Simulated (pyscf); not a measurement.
Single points on ωB97X-D3(BJ)/def2-SVP structures (PySCF, gas phase).

Question: Estimate by transition-state theory the rate constant of `[CH3][O][SiH3]` + `[OH2]` → `[CH3][O][SiH2][OH]` + `[H][H]` (singlet surface; H–Si, H–O broken, O–Si, H–H formed) at 600 K, with ωB97M-D3(BJ)/def2-TZVP energies (ideal gas, 1 atm, RRHO with modes under 100 cm⁻¹ raised to 100, one conformer, R ln 2 for rigid chiral ones; no tunnelling).

Answer: The electronic barrier is 32.5 kcal/mol and the thermal terms add +20.8, so ΔG‡ = 53.3 kcal/mol. With k_BT/h = 1.25e+13 s⁻¹ and RT = 1.192 kcal/mol, and a volume of 8.18e-20 cm³ per molecule at 1 atm, k = 3.9e-26 cm³ molecule⁻¹ s⁻¹. Wigner's tunnelling factor for 1344i cm⁻¹ would be 1.43, likely too low at so high a frequency. A shift of 1 kcal/mol in the barrier changes k by a factor 2.3. H₃C–O–SiH₃ lies 23.7 kcal/mol over its isomer H₃C–SiH₂–OH, and others may lie lower still (electronic energy, ωB97M-D3(BJ)). This is the saddle that the search found; another between the same sides may lie lower.
